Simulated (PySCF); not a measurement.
Gas-phase reaction: 6 SiH₂Cl = SiH + 3 SiH₃ + 2 SiHCl₃

Computed with PySCF and rigid-rotor harmonic-oscillator thermochemistry at 1 bar. † marks an energy on the PBE0/def2-TZVP geometry and frequencies; other levels use their own. MP2 and CCSD(T) freeze the core. 6-31G* has spherical d functions here. Open shells (unrestricted): SiH₂Cl (multiplicity 2), SiH (multiplicity 2, electronic degeneracy 4), SiH₃ (multiplicity 2); the rest are closed-shell singlets. Spin-orbit splitting is ignored; it lowers the true energy and changes the entropy of SiH. B3LYP is the form with VWN-RPA correlation. SiH₂Cl: computed as isolated molecules; such fragments, hydroxides, amides, oligomers or adducts are transient or little studied in the gas. MP2 isn't extrapolated to the basis-set limit; its ΔH°(298 K) is -202.7 kJ in def2-SVP and -188.8 kJ in def2-TZVPP. CCSD(T) isn't extrapolated to the basis-set limit; its ΔH°(298 K) is -209.4 kJ in def2-SVP and -196.4 kJ in def2-TZVPP. The harmonic model lacks anharmonicity and excited electronic states, which grow with temperature; levels with a mode under 35 cm⁻¹ are left out.

```tsv
level	ΔE electronic, kJ	ΔH°(298 K), kJ	ΔS°(298 K), J/K	ΔG°(1800 K), kJ
B3LYP/6-31G*	-146	-148	-96	9
CCSD(T)/def2-SVP†	-208	-209	-95	-54
HF/6-31G*	-109	-113	-98	46
MP2/def2-SVP†	-201	-203	-95	-48
PBE0/def2-SVP†	-157	-159	-95	-4
PBE0/def2-TZVP	-141	-143	-95	12
r2SCAN/def2-TZVP†	-131	-133	-95	22
ωB97X-V/def2-TZVP†	-178	-180	-95	-25
```
ΔH° is lowest at CCSD(T)/def2-SVP† and highest at HF/6-31G*. No reference value is set beside these.
